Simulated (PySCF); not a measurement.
Gas-phase reaction: 2 CH3CHF2 + 2 C4H10 (isobutane) → 4 HF + 3 C4H8 (cyclic)

Method: PySCF energies plus ideal-gas RRHO corrections (1 bar). † marks an energy on the PBE0/def2-TZVP geometry and frequencies; other levels use their own. CCSD(T) freezes the core. 6-31G* has spherical d functions here. All species are closed-shell singlets. B3LYP is the form with VWN-RPA correlation. CCSD(T) isn't extrapolated to the basis-set limit.

```json
[
 {"level": "B3LYP/6-31G*", "ΔH°(298 K), kJ": "505"},
 {"level": "B3LYP/def2-TZVP†", "ΔH°(298 K), kJ": "332"},
 {"level": "CCSD(T)/def2-SVP†", "ΔH°(298 K), kJ": "[?]"},
 {"level": "M06-2X/def2-TZVP†", "ΔH°(298 K), kJ": "325"},
 {"level": "PBE0/def2-SVP†", "ΔH°(298 K), kJ": "[?]"},
 {"level": "PBE0/def2-TZVP", "ΔH°(298 K), kJ": "[?]"},
 {"level": "LDA/def2-TZVP†", "ΔH°(298 K), kJ": "370"}
]
```

**Question.** Complete the blanks.

**Answer.** 
- CCSD(T)/def2-SVP†, ΔH°(298 K), kJ: 342
- PBE0/def2-SVP†, ΔH°(298 K), kJ: 383
- PBE0/def2-TZVP, ΔH°(298 K), kJ: 306
